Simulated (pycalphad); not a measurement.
All values are pycalphad results on the COST 507 light-alloy database (1999) (1 atm), not direct measurements. The data set is of 1999 and partly superseded. Amounts are mole fractions of atoms.

### Question
Give the equilibrium state of Sn-13.65Zn (at.%) at 47 °C.

### Answer
bct (Sn), fraction 0.865, with 0.18 Zn at.%; hcp (Zn), fraction 0.135, with >99.99 Zn at.%.
